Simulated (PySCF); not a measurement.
Job for PySCF: D3(BJ) and D4 dispersion corrections on I3Nb (SMILES [I][Nb]([I])[I]), 2S+1 = 3, a spin state set in the input, which need not be the lowest.

```python
from pyscf import gto
from pyscf.dispersion import dftd3, dftd4

mol = gto.M(
    atom='''
    Nb    0.05328660   -0.00694737    0.02829607
    I    -2.12650359   -1.46617791   -0.34894930
    I    -0.11364815    2.35006961   -1.17033729
    I     2.12887741   -0.80997905    1.43484636
    ''',
    basis='def2-svp',
    charge=0, spin=2, verbose=0, max_memory=1800)
d3, d4 = {}, {}
for xc in ['hf', 'pbe', 'blyp', 'revpbe', 'tpss', 'r2scan', 'b3lyp', 'pbe0', 'bhlyp', 'camb3lyp', 'b2plyp']:
    d3[xc] = float(dftd3.DFTD3Dispersion(mol, xc=xc, version='d3bj', atm=False).get_dispersion()['energy'])
    print(f'D3(BJ) {xc:10s} {d3[xc]:14.8f} Eh')
for xc in ['hf', 'pbe', 'blyp', 'revpbe', 'tpss', 'r2scan', 'b3lyp', 'pbe0', 'bhlyp', 'camb3lyp', 'b2plyp']:
    d4[xc] = float(dftd4.DFTD4Dispersion(mol, xc={'camb3lyp': 'cam-b3lyp'}.get(xc, xc), atm=True).get_dispersion()['energy'])
    print(f'D4     {xc:10s} {d4[xc]:14.8f} Eh')
```

Output:

```
D3(BJ) hf            -0.05448471 Eh
D3(BJ) pbe           -0.00735833 Eh
D3(BJ) blyp          -0.01896559 Eh
D3(BJ) revpbe        -0.01453325 Eh
D3(BJ) tpss          -0.01063858 Eh
D3(BJ) r2scan        -0.00225398 Eh
D3(BJ) b3lyp         -0.01658144 Eh
D3(BJ) pbe0          -0.00788869 Eh
D3(BJ) bhlyp         -0.01741903 Eh
D3(BJ) camb3lyp      -0.01003265 Eh
D3(BJ) b2plyp        -0.01045823 Eh
D4     hf            -0.01860580 Eh
D4     pbe           -0.00787298 Eh
D4     blyp          -0.01534199 Eh
D4     revpbe        -0.01305924 Eh
D4     tpss          -0.01039865 Eh
D4     r2scan        -0.00168401 Eh
D4     b3lyp         -0.01312524 Eh
D4     pbe0          -0.00708901 Eh
D4     bhlyp         -0.01531598 Eh
D4     camb3lyp      -0.00785883 Eh
D4     b2plyp        -0.00553310 Eh
```

The run finished.

Cost: around 0.020 core-seconds (rough).
